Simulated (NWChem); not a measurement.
|  | SMILES | formula | geometry optimised at |
|---|---|---|---|
| A | FB1COC=N1 | C2H3BFNO | PBE0/def2-SVP |
| B | C=C(F)B(O)O | C2H4BFO2 | PBE0/def2-SVP |
| C | O=CO[SiH](O)O | CH4O4Si | PBE-D3(BJ)/def2-SVP |
| D | B(C#C)(O)O | C2H3BO2 | PBE0/def2-SVP |

### Question
Rank by dipole moment, lowest first, as NWChem gives it at MN15/6-31G*. Flexible species stand in one conformer each, which need not be the lowest.

### Answer
B (0.59 D), C (1.74 D), A (2.28 D), D (2.84 D)
